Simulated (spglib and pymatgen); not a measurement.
# Sr$_{2}$ZnCu$_{2}$(SO)$_{2}$: one structure

Space group I4/mmm (No. 139); a = b = 4.0329 Å, c = 17.8385 Å, α = β = γ = 90.00°

```
atom  site  symmetry       x       y       z
----  ----  --------  ------  ------  ------
Sr      4e       4mm  0.0000  0.0000  0.4076
Zn      2a     4/mmm  0.0000  0.0000  0.0000
Cu      4d      -4m2  0.0000  0.5000  0.2500
S       4e       4mm  0.0000  0.0000  0.1739
O       4c      mmm.  0.0000  0.5000  0.0000
```

Q: List the strongest reflections for neutron radiation (λ = 1.5401 Å).

A: Simulated powder pattern, neutron, λ = 1.5401 Å (kinematic, ideal powder, no thermal factors, coherent scattering alone; the 30 strongest lines at most, above 1 %, up to 2θ = 90°):

```csv
2θ (°),I/Imax (%),hkl
9.91,5.2,(002)
19.89,35,(004)
22.58,2.8,(101)
32.94,16,(112)
33.50,61,(105)
37.39,100,(114)
40.41,15,(008)
41.89,18,(107)
44.90,92,(200)
49.56,26,(204)
52.00,37,(118)
57.16,48,(215)
61.22,19,(1 1 10)
61.98,30,(208)
62.40,23,(0 0 12)
63.08,18,(217)
65.38,51,(220)
69.08,15,(224)
70.39,6.5,(2 0 10)
70.52,2.7,(219)
75.17,8.5,(312)
75.49,16,(305)
77.81,63,(314)
79.74,21,(228)
80.12,67,(2 0 12)
80.73,6.6,(307)
84.92,3.8,(1 0 15)
87.37,2.6,(0 0 16)
87.48,5.1,(2 2 10)
88.15,37,(318)
```

Coordinates from mp-9453 of the Materials Project (computed, not measured). Worked out with spglib and pymatgen to 0.01 Å.
